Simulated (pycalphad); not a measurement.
An equivalent pycalphad script:

```python
from pycalphad import Database, equilibrium, calculate, variables as v
import numpy as np
db = Database('COST507.tdb')
comps = ['AL', 'CU', 'LI', 'VA']
phases = ['AL2LI3', 'AL4LI9', 'ALCULI_R', 'ALCULI_T1', 'ALCULI_T2', 'ALCULI_TB', 'ALCU_DELTA', 'ALCU_EPSILON', 'ALCU_ETA', 'ALCU_PRIME', 'ALCU_THETA', 'ALCU_ZETA', 'ALLI', 'BCC_A2', 'FCC_A1', 'GAMMA_D83', 'GAMMA_H', 'LIQUID']
eq = equilibrium(db, comps, phases, {v.X('CU'): 0.0039, v.X('LI'): 0.1467, v.T: np.arange(1100, 399, -20), v.P: 101325, v.N: 1}, output=['HM', 'SM'])
```

CALPHAD calculation (pycalphad, COST 507 light-alloy database (1999)), 1 atm. The database dates from 1999; later assessments differ in places, in temperatures and in the compounds included. Amounts are mole fractions of atoms. Kinetics are ignored, which matters at the lower temperatures.

Results at three of the temperatures:

```
T = 780.00 K, P = 101325 Pa, N = 1 mol of atoms
G = -34445 J/mol, H = 9097 J/mol, S = 55.82 J/(mol K)  (SER reference)
chemical potentials (J/mol): Al -30020, Cu -87864, Li -58646
phase             fraction      x(Al)      x(Cu)      x(Li)
FCC_A1              0.9060     0.8810     0.0016     0.1174
ALLI                0.0718     0.5367       none     0.4633
ALCULI_T2           0.0223     0.5700     0.1100     0.3200
```

```
T = 540.00 K, P = 101325 Pa, N = 1 mol of atoms
G = -22571 J/mol, H = 585 J/mol, S = 42.88 J/(mol K)  (SER reference)
chemical potentials (J/mol): Al -17464, Cu -78299, Li -50662
phase             fraction      x(Al)      x(Cu)      x(Li)
FCC_A1              0.7347     0.9626   4.87e-05     0.0374
ALLI                0.2302     0.5309       none     0.4691
ALCULI_T2           0.0351     0.5700     0.1100     0.3200
```

```
T = 460.00 K, P = 101325 Pa, N = 1 mol of atoms
G = -19333 J/mol, H = -1856 J/mol, S = 37.99 J/(mol K)  (SER reference)
chemical potentials (J/mol): Al -14040, Cu -75372, Li -48491
phase             fraction      x(Al)      x(Cu)      x(Li)
FCC_A1              0.7074     0.9802   7.07e-06     0.0198
ALLI                0.2572     0.5280       none     0.4720
ALCULI_T2           0.0354     0.5700     0.1100     0.3200
```

Changes of the phase set, refined by bisection:

```
T (°C)         phases above            phases below
------  -------------------  ----------------------
639.5                liquid            fcc + liquid
569.9          fcc + liquid     ALLI + fcc + liquid
566.3   ALLI + fcc + liquid  ALCULI_T2 + ALLI + fcc
```

Database names, with the compositions (at.%) that they take in these runs: ALLI: Al 53 Li 46; ALCULI_T2: Al 57 Li 32 Cu 11. FCC_A1 is fcc. An entry "none" or "no" means that the model of the phase leaves that element out.
